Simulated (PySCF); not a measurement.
Gas-phase reaction: 6 SiH₃ + 2 SiHF ⇌ F₂ + 4 Si₂H₅

Method: PySCF energies (xtb for GFN2) plus ideal-gas RRHO corrections (1 bar). † marks an energy on the PBE0/def2-TZVP geometry and frequencies; other levels use their own. CCSD(T) freezes the core. 6-31G* has spherical d functions here. Open shells (unrestricted): SiH₃ (multiplicity 2), Si₂H₅ (multiplicity 2); the rest are closed-shell singlets. GFN2 has no spin-polarisation term. B3LYP is the form with VWN-RPA correlation. SiHF, Si₂H₅: computed as isolated molecules; such fragments, hydroxides, amides, oligomers or adducts are transient or little studied in the gas. CCSD(T) isn't extrapolated to the basis-set limit; its ΔH°(298 K) is 49.2 kJ in def2-SVP and 49.8 kJ in def2-TZVPP. The harmonic model lacks anharmonicity and excited electronic states, which grow with temperature; levels with a mode under 35 cm⁻¹ are left out. Internal rotation in Si₂H₅ is treated as a harmonic vibration of one conformer, which makes the entropy rough.

```tsv
level	ΔE electronic, kJ	ΔH°(298 K), kJ	ΔS°(298 K), J/K	ΔG°(600 K), kJ
B3LYP/6-31G*	4	35	-411	278
CCSD(T)/def2-SVP†	19	49	-410	292
CCSD(T)/def2-TZVPP†	20	50	-410	292
GFN2-xTB	34	49	-404	289
PBE/def2-TZVP†	-46	-16	-410	227
PBE0/def2-QZVP†	-24	6	-410	248
PBE0/def2-SVP†	-71	-41	-410	202
PBE0/def2-TZVP	-35	-4	-410	238
ωB97X-V/def2-TZVP†	-37	-7	-410	236
```
ΔH° is lowest at PBE0/def2-SVP† and highest at CCSD(T)/def2-TZVPP†. No reference value is set beside these.
